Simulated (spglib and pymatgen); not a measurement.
Film: Ta5GeB2, I4/mcm (No. 140), a = b = 6.2533 Å, c = 11.6190 Å, α = β = γ = 90.00°.

Substrate: GaN, P6₃mc (No. 186), a = b = 3.1889 Å, c = 5.1924 Å, α = β = 90.00°, γ = 120.00°; face (001).

Question: How well do low-index faces of Ta5GeB2 match GaN (001)? Give a small common cell within about 3 % in length and 1 % in angle.

Answer: One answer among several that fit: lattice matching after Zur and McGill, cells up to 250 Å², about 3 % in length and 1 % in angle, strain as put on the film; geometry alone, chemistry at the interface ignored.

```csv
film face,film meshes,substrate meshes,area (Å²),side 1 (Å),side 2 (Å),angle (°),strain 1 (%),strain 2 (%)
(001),6,28,246.6,6.38,38.66,90.0,+2.0,+3.0
(100),none,–,–,–,–,–,–,–
(110),none,–,–,–,–,–,–,–
(101),5,24,211.4,6.38,33.29,84.5,+2.0,+0.5
```

GaN: The structure is the DFT-relaxed one (GGA, GGA+U or r2SCAN) of Materials Project entry mp-804.

Structure: Materials Project mp-1105309, relaxed with DFT. (spglib and pymatgen; tolerance 0.01 Å.)
